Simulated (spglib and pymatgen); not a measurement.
MgMnGe: one structure

Space group P4/nmm, origin choice 1 (No. 129); a = b = 4.0116 Å, c = 6.5354 Å, α = β = γ = 90.00°

```
atom  site  symmetry       x       y       z
----  ----  --------  ------  ------  ------
Mg      2c       4mm  0.0000  0.5000  0.1639
Mn      2b      -4m2  0.5000  0.5000  0.5000
Ge      2c       4mm  0.5000  0.0000  0.2545
```

### Question
List the spots of the zero-order Laue zone for the beam along [011].

### Answer
one of each Friedel pair, out to 0.91 1/Å (kinematic intensities, thin crystal, no double diffraction; above 0.5 % of the strongest):

```
hkl     g (1/Å)  d (Å)  I (%)
------  -------  -----  -----
0 1 -1    0.292  3.419     11
1 1 -1    0.384  2.602     38
1 -1 1    0.384  2.602     38
200       0.499  2.006    100
2 1 -1    0.578  1.730    4.7
2 -1 1    0.578  1.730    4.7
0 2 -2    0.585  1.709    1.0
1 2 -2    0.636  1.573    2.2
1 -2 2    0.636  1.573    2.2
2 2 -2    0.769  1.301    0.6
2 -2 2    0.769  1.301    0.6
3 1 -1    0.803  1.245    8.2
3 -1 1    0.803  1.245    8.2
0 3 -3    0.877  1.140    5.5
1 3 -3    0.912  1.096    1.5
1 -3 3    0.912  1.096    1.5
```

The structure is the DFT-relaxed one (GGA, GGA+U or r2SCAN) of Materials Project entry mp-20354. Worked out with spglib and pymatgen to 0.01 Å.
